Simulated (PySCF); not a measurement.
Gas-phase reaction: 2 SiS + 4 SF₂ ⇌ S₆ + 2 SiF₄

Method: PySCF energies (xtb for GFN2) plus ideal-gas RRHO corrections (1 bar). † marks an energy on the PBE0/def2-TZVP geometry and frequencies; other levels use their own. 6-31G* has spherical d functions here. All species are closed-shell singlets. B3LYP is the form with VWN-RPA correlation. The harmonic model lacks anharmonicity and excited electronic states, which grow with temperature; levels with a mode under 35 cm⁻¹ are left out.

ΔH° and ΔS° at 298 K: B3LYP/6-31G* -2014 kJ, -555 J/K; B3LYP/def2-TZVP† -2043 kJ, -557 J/K; GFN2-xTB -1826 kJ, -535 J/K.

With the heat capacities included, give log10 K (1 bar) at 500, 600, 1000, 1200, 1800 K from B3LYP/6-31G*, B3LYP/def2-TZVP†, GFN2-xTB.


```json
[
 {"T (K)": "500", "B3LYP/6-31G*": "181.5", "B3LYP/def2-TZVP†": "184.4", "GFN2-xTB": "162.9"},
 {"T (K)": "600", "B3LYP/6-31G*": "146.6", "B3LYP/def2-TZVP†": "149.0", "GFN2-xTB": "131.2"},
 {"T (K)": "1000", "B3LYP/6-31G*": "76.9", "B3LYP/def2-TZVP†": "78.3", "GFN2-xTB": "68.1"},
 {"T (K)": "1200", "B3LYP/6-31G*": "59.6", "B3LYP/def2-TZVP†": "60.7", "GFN2-xTB": "52.4"},
 {"T (K)": "1800", "B3LYP/6-31G*": "31.0", "B3LYP/def2-TZVP†": "31.7", "GFN2-xTB": "26.5"}
]
```
